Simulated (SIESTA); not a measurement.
SIESTA 5.4.2, DFT, PBE, numerical atomic orbitals DZP, PseudoDojo PBE standard norm-conserving (rewritten from UPF to PSML): Au2S, atoms displaced (from the phase in space group 224, mp-947) (S2Au4), 6 atoms. Basis and mesh were picked for this test and aren't claimed converged.

```yaml
cell: 5.27, 5.27, 5.27 Å; 90, 90, 90°
distance_to_the_nearest_atom: 2.21 to 2.30 Å
task: md
k mesh: 4×4×4
PAO.BasisSize: DZP
PAO.EnergyShift: 0.01 Ry
MeshCutoff: 300 Ry
ElectronicTemperature: 300 K
MaxSCFIterations: 200
SCF.Mixer.Method: Pulay
SCF.Mixer.History: 6
SCF.DM.Tolerance: 0.0001
Diag.ParallelOverK: true
MD.TypeOfRun: Verlet
MD.InitialTimeStep: 1
MD.FinalTimeStep: 6
MD.LengthTimeStep: 1 fs
MD.InitialTemperature: 0 K
SolutionMethod: diagon (default)
Diag.Algorithm: Divide-and-Conquer (default)
SCF.Mix: Hamiltonian (default)
SCF.H.Tolerance: 0.001 eV (default)
SCF.Mixer.Variant: stable (default)
k-points: 44
basis_orbitals: 102
electrons: 88
real_space_mesh: 60×60×60
```

One run each.

All on 2 ranks. Base settings, kept where nothing else is said: SCF.Mixer.Weight = 0.25, DM.History.Depth = 1 (default), DM.AllowReuse = true (default). The settings tried:
- DM.History.Depth = 2
- DM.History.Depth = 0
- DM.AllowReuse = false
- SCF.Mixer.Weight = 0.4
- the base settings
- DM.History.Depth = 3
- DM.History.Depth = 4

Name the extremes by SCF iterations (all steps, the first included): fewest, most, and any that don't converge.

Fewest SCF iterations (all steps, the first included), with those close behind: DM.History.Depth = 0 (21); DM.History.Depth = 3 (23); DM.History.Depth = 4 (23). Most among those that reach the base run's result: DM.AllowReuse = false (60). All converged.

```
setting                 SCF iterations (all steps, the first included)        end
----------------------  ----------------------------------------------  ---------
DM.History.Depth = 0                                                21  converged
DM.History.Depth = 3                                                23  converged
DM.History.Depth = 4                                                23  converged
DM.History.Depth = 2                                                26  converged
SCF.Mixer.Weight = 0.4                                              28  converged
the base settings                                                   29  converged
DM.AllowReuse = false                                               60  converged
```
